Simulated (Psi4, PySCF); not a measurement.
C₂H₇F₃Si₂ (SMILES F[Si](F)(F)CC[SiH3]), singlet, geometry from GFN2-xTB, atoms displaced at random by about 0.03 Å a coordinate. Base run: PySCF with TPSS/STO-3G, gradient.

Here is a job for PySCF.
```python
from pyscf import gto, scf, dft

mol = gto.Mole()
mol.atom = '''
    Si    3.261800   -0.452640    0.242089
    C     1.322834   -0.666214    0.181169
    C     0.492891    0.580337   -0.135103
    Si   -1.284587    0.298919   -0.136644
    F    -2.177397    1.561038   -0.478756
    F    -1.790497   -0.798339   -1.235505
    F    -1.932010   -0.226225    1.259548
    H     3.887319   -1.685449    0.576366
    H     3.530492    0.629296    1.245508
    H     3.640913    0.009945   -1.122738
    H     1.029383   -1.089377    1.220725
    H     1.037150   -1.500231   -0.455267
    H     0.818135    1.337198    0.635533
    H     0.920477    0.922345   -1.145609
'''
mol.basis = 'sto-3g'
mol.charge = 0
mol.spin = 0
mol.verbose = 3
mol.build()

mf = dft.RKS(mol)
mf.xc = 'tpss'
mf.kernel()
g = mf.nuc_grad_method()
grad = g.kernel()
```

Programs used: Psi4, PySCF; a row that names a program was run with it.

The coordinate followed is y of atom 5.

Variants of this job, named by their change:

```json
[
 {"change": "base", "dE/dx (Eh/bohr)": "-0.044348", "net force (Eh/bohr)": "0.000320"},
 {"change": "finite difference step (bohr) = 0.01; conv_tol = 1e-11", "dE/dx (Eh/bohr)": "-0.044246", "net force (Eh/bohr)": "-"},
 {"change": "finite difference step (bohr) = 0.05; conv_tol = 1e-11", "dE/dx (Eh/bohr)": "-0.044440", "net force (Eh/bohr)": "-"},
 {"change": "code = psi4", "dE/dx (Eh/bohr)": "-0.043910", "net force (Eh/bohr)": "0.000814"},
 {"change": "conv_tol = 1e-11", "dE/dx (Eh/bohr)": "-0.044348", "net force (Eh/bohr)": "0.000320"},
 {"change": "density fitting = on; auxbasis_response = off", "dE/dx (Eh/bohr)": "-0.046221", "net force (Eh/bohr)": "0.004014"},
 {"change": "grids.level = 0; grid_response = on", "dE/dx (Eh/bohr)": "?", "net force (Eh/bohr)": "0.000000"},
 {"change": "conv_tol = 1e-6", "dE/dx (Eh/bohr)": "-0.044351", "net force (Eh/bohr)": "0.000320"},
 {"change": "density fitting = on", "dE/dx (Eh/bohr)": "-0.044348", "net force (Eh/bohr)": "0.000320"},
 {"change": "grids.level = 5; grid_response = on", "dE/dx (Eh/bohr)": "-0.044162", "net force (Eh/bohr)": "0.000000"},
 {"change": "finite difference step (bohr) = 0.2; conv_tol = 1e-11", "dE/dx (Eh/bohr)": "-0.047490", "net force (Eh/bohr)": "-"},
 {"change": "conv_tol = 1e-4", "dE/dx (Eh/bohr)": "-0.044176", "net force (Eh/bohr)": "0.000320"}
]
```

### Question
Some entries are withheld; supply them.

### Answer

- grids.level = 0; grid_response = on, dE/dx (Eh/bohr): -0.051009

The net force is zero for an exact gradient.
